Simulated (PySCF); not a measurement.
Gas-phase reaction: 2 GeCl2 + 3 F2 → 2 GeF3 + 2 Cl2

Computed with PySCF and rigid-rotor harmonic-oscillator thermochemistry at 1 bar. † marks an energy on the PBE0/def2-TZVP geometry and frequencies; other levels use their own. MP2 freezes the core. 6-31G* has spherical d functions here. Open shells (unrestricted): GeF3 (multiplicity 2); the rest are closed-shell singlets. B3LYP is the form with VWN-RPA correlation. Ge: all electrons, no relativistic terms. GeF3: computed as isolated molecules; such fragments, hydroxides, amides, oligomers or adducts are transient or little studied in the gas. MP2 isn't extrapolated to the basis-set limit.

```
level               ΔH°(298 K), kJ
------------------  --------------
B3LYP/def2-TZVP†             -1126
HF/6-31G*               (withheld)
M06-2X/def2-TZVP†            -1274
MP2/def2-TZVPP†              -1252
PBE/def2-SVP            (withheld)
PBE/def2-TZVP†               -1078
PBE0/def2-QZVP†         (withheld)
PBE0/def2-TZVP          (withheld)
LDA/def2-TZVP†               -1148
ωB97M-V/def2-TZVP†           -1149
```

Q: What belongs in the gaps?

A: 
- HF/6-31G*, ΔH°(298 K), kJ: -1236
- PBE/def2-SVP, ΔH°(298 K), kJ: -1013
- PBE0/def2-QZVP†, ΔH°(298 K), kJ: -1170
- PBE0/def2-TZVP, ΔH°(298 K), kJ: -1147
